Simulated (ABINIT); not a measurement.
Input and output of a self-consistent single point for SiC (Imm2, 2 atoms in the cell) (ABINIT).

Method: LDA (PW92), PAW (JTH v2.0 LDA PAW) (plane waves; ABINIT).

The change in words: 1 x 1 x 1 supercell, one C atom moved by 0.02 angstrom along z. Reference geometry:
```xyz
2
Lattice="0.0000 2.1909 2.1909 2.1909 0.0000 2.1909 2.1909 2.1909 0.0000" Properties=species:S:1:pos:R:3 pbc="T T T"
Si     0.0000     0.0000     0.0000
C      1.0955     1.0955     1.0955
```

Reference input (self-consistent single point, DFT, LDA (PW92), plane waves, PAW (JTH v2.0 LDA PAW)): pseudos = [Si.LDA_PW-JTH.xml, C.LDA_PW-JTH.xml]; ecut = 571 eV; pawecutdg = 1143 eV; pawxcdev = 0; occopt = 3; tsmear = 0.05 eV; ngkpt = 10 10 10; nshiftk = 1; shiftk = 0 0 0; potentials = JTH v2.0 LDA PAW; nband = 9; kptopt = 1. This run's input differs from it in these lines:

```diff
@@ -5,5 +5,5 @@
 rprim
-        -0.0000000000    0.7071067812    0.7071067812
+         0.0000000000    0.7071067812    0.7071067812
          0.7071067812    0.0000000000    0.7071067812
-         0.7071067812    0.7071067812   -0.0000000000
+         0.7071067812    0.7071067812    0.0000000000
 natom 2
@@ -14,3 +14,3 @@
          0.0000000000    0.0000000000    0.0000000000
-         1.0954500000    1.0954500000    1.0954500000
+         1.0954500000    1.0954500000    1.1154485352
       Angstrom
```

Log, with long lists cut:

```
--- !BeginCycle
solver: {iscf: 17, nstep: 50, nline: 4, wfoptalg: 10, }
tolerances: {toldfe: 1.00E-09, }
...

     iter   Etot(hartree)      deltaE(h)  residm     nres2
 ETOT  1  -9.8247649935987    -9.825E+00 9.242E-01 2.391E+01
 ETOT  2  -9.8074048477612     1.736E-02 3.290E-02 3.017E+00
 ETOT  3  -9.8033236283001     4.081E-03 7.436E-03 3.795E-01
 ETOT  4  -9.8030245155356     2.991E-04 9.474E-04 3.269E-03
 ETOT  5  -9.8030385611330    -1.405E-05 6.677E-03 3.858E-04
   [... 2 lines left out ...]
 ETOT  8  -9.8030401548219    -8.941E-09 1.154E-04 6.437E-09
 ETOT  9  -9.8030401560767    -1.255E-09 6.981E-05 1.221E-09
 ETOT 10  -9.8030401562523    -1.756E-10 6.605E-05 4.869E-11
 ETOT 11  -9.8030401562781    -2.582E-11 3.605E-05 8.748E-12
 At SCF step   11, etot is converged :
  for the second time, diff in etot=  2.582E-11 < toldfe=  1.000E-09

 Cartesian components of stress tensor (hartree/bohr^3)
  sigma(1 1)=  2.71429245E-04  sigma(3 2)=  0.00000000E+00
  sigma(2 2)=  2.71429245E-04  sigma(3 1)=  0.00000000E+00
  sigma(3 3)=  2.73607235E-04  sigma(2 1)=  3.47416382E-05

 ----iterations are completed or convergence reached----

 reduced coordinates (array xred) for    2 atoms
       0.000000000000      0.000000000000      0.000000000000
       0.254564001108      0.254564001108      0.245435998892
 cartesian forces (eV/Angstrom) at end:
    1     -0.00000000000000    -0.00000000000000     0.36158261720489
    2     -0.00000000000000    -0.00000000000000    -0.36158261720489
 frms,max,avg= 2.0875982E-01 3.6158262E-01   0.000E+00  0.000E+00  1.050E-04 e/A
   [... lines left out ...]
 Fermi (or HOMO) energy (eV) =   8.19338   Average Vxc (eV)= -11.61162
   [... lines left out ...]
'-kT*entropy'       : -1.16608572568266E-09
total_energy        : -9.80303991172094E+00
total_energy_eV     : -2.66754282032739E+02
...

-Cartesian components of stress tensor (GPa)         [Pressure= -8.0071E+00 GPa]
- sigma(1 1)=  7.98572275E+00  sigma(3 2)=  0.00000000E+00
- sigma(2 2)=  7.98572275E+00  sigma(3 1)=  0.00000000E+00
- sigma(3 3)=  8.04980143E+00  sigma(2 1)=  1.02213411E+00

 Calculation completed.
```

The run converged in 11 iterations. Against the reference run the free energy rises by 1.8 meV/atom, the pressure moves little (-8.05 to -8.01 GPa), the largest force goes from 0.000 to 0.362 eV/Å and the gap on the mesh goes from 1.327 to 1.232 eV.

The starting cell has typed, rounded lattice constants, without a prior relaxation at this level. Its lattice was rescaled by up to half a per cent. For this run, on top of that: 1 x 1 x 1 supercell, one C atom moved by 0.02 angstrom along z. With a pressure of about -8 GPa the cell is away from its equilibrium volume at this level.

Cost on one core of a shared machine: roughly 70 s.
